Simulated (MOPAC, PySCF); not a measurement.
C2H2Cl2, SMILES `C=C(Cl)Cl`, neutral singlet in the gas phase. 

Z-matrix (Å, degrees):
```
C
C 1 1.3254
H 2 1.0811 1 120.19
H 2 1.0811 3 119.63 1 -180.00
Cl 1 1.7242 2 122.91 3 0.00
Cl 1 1.7242 2 122.91 3 -180.00
```
Charge 0, spin multiplicity 1.

All levels are single points at this geometry (r2SCAN-D4/def2-TZVP); Pople sets use spherical d functions. Orbital energies aren't observables, and empty levels follow the basis.

```tsv
level	HOMO (eV)	LUMO (eV)	gap (eV)	dipole (D)	vertical IE, Delta-SCF (eV)
PBE-D3(BJ)/def2-TZVP in PySCF	-6.41	-1.58	4.83	1.13	9.56
r2SCAN-D4/def2-TZVP in PySCF	-6.65	-1.41	5.24	1.23	9.61
B3LYP/6-311+G** in PySCF	-7.44	-0.97	6.47	1.38	–
B3LYP/LANL2DZ in PySCF	-7.44	-0.66	6.78	1.66	–
BP86/6-31G* in PySCF	-6.33	-1.30	5.03	1.34	–
HF/STO-3G in PySCF	-9.10	6.92	16.02	2.21	–
AM1 in MOPAC	-10.32	0.37	10.69	1.30	–
PM3 in MOPAC	-9.86	0.33	10.20	0.89	–
PM7 in MOPAC	-10.55	-0.22	10.33	1.67	–
```
